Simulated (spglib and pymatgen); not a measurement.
## CeGeAu in Pnma

```cif
data_Au4Ce4Ge4
_chemical_formula_sum 'Ce4 Ge4 Au4'
_space_group_name_H-M_alt 'Pnma'
_space_group_IT_number 62
_space_group_name_Hall '-P 2ac 2n'
_cell_length_a 7.54921
_cell_length_b 4.48079
_cell_length_c 7.65075
_cell_angle_alpha 90.000
_cell_angle_beta 90.000
_cell_angle_gamma 90.000
loop_
_space_group_symop_operation_xyz
  'x, y, z'
  '-x, -y, -z'
  '-x+1/2, -y, z+1/2'
  'x+1/2, y, -z+1/2'
  'x+1/2, -y+1/2, -z+1/2'
  '-x+1/2, y+1/2, z+1/2'
  '-x, y+1/2, -z'
  'x, -y+1/2, z'
loop_
_atom_site_label
_atom_site_type_symbol
_atom_site_symmetry_multiplicity
_atom_site_Wyckoff_symbol
_atom_site_fract_x
_atom_site_fract_y
_atom_site_fract_z
_atom_site_occupancy
Ce1 Ce 4 c 0.00009 0.25000 0.29140 1
Ge1 Ge 4 c 0.20445 0.25000 0.90842 1
Au1 Au 4 c 0.20382 0.75000 0.08073 1
```

Q: How many optical modes are there at Γ, of which symmetry, and which show in IR and Raman spectra?

A: Point group mmm, 12 atoms in the primitive cell, 36 modes. Γ = 6Ag + 3B1g + 6B2g + 3B3g + 3Au + 6B1u + 3B2u + 6B3u. Acoustic: B1u + B2u + B3u. IR active: 5B1u + 2B2u + 5B3u. Raman active: 6Ag + 3B1g + 6B2g + 3B3g. Silent: 3Au. (Labels as in phonopy's character tables, standard setting.)

Coordinates from mp-20562 of the Materials Project (computed, not measured). Analysis: spglib and pymatgen, 0.01 Å.
